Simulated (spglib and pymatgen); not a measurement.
Simulated powder pattern, Cu Kα1, λ = 1.54056 Å (kinematic, ideal powder, no thermal factors, no anomalous dispersion; the 14 strongest lines at most, above 1 %, up to 2θ = 90°):

```
2θ (°)  I/Imax (%)
------  ----------
44.85          100
65.29           14
82.71           28
```

### Question
To which candidate does the pattern belong?
A) VO2, Pnnm (No. 58), a = 4.4787 Å, b = 4.5295 Å, c = 3.0375 Å, α = β = γ = 90.00°
B) MnV, Pm-3m (No. 221), a = b = c = 2.8558 Å, α = β = γ = 90.00°
C) MnSi, P2₁3 (No. 198), a = b = c = 4.4843 Å, α = β = γ = 90.00°
D) VSi2, P6₂22 (No. 180), a = b = 4.5348 Å, c = 6.3189 Å, α = β = 90.00°, γ = 120.00°

### Answer
B, MnV, Pm-3m (No. 221), a = b = c = 2.8558 Å, α = β = γ = 90.00°

Other candidates: MnSi, DFT-relaxed, Materials Project mp-1431; VO2, DFT-relaxed, Materials Project mp-547074; VSi2, DFT-relaxed, Materials Project mp-10711.

The structure is the DFT-relaxed one (GGA, GGA+U or r2SCAN) of Materials Project entry mp-316. (spglib and pymatgen; tolerance 0.01 Å.)
